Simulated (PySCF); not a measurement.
FSi, neutral, multiplicity 2. Atoms are numbered in the order given.

```xyz
2

Si     0.0000     0.0000    -0.6306
F      0.0000     0.0000     0.9810
```
Charge 0, spin multiplicity 2.

Coordinates come from a PBE0-D3(BJ)/def2-TZVPD optimisation.

The numbers are results of B3LYP/def2-TZVPD (PySCF), not measurements.

Gas-phase values at a fixed geometry.

The total energy is -389.38756 hartree and the point group comes out as C∞v. The α spin, highest occupied and lowest empty level is -4.74 and -2.96 eV. The β spin, highest occupied and lowest empty level is -9.31 and -2.74 eV and the dipole moment is 0.90 D. The ⟨S²⟩ is 0.755 (pure state 0.75).
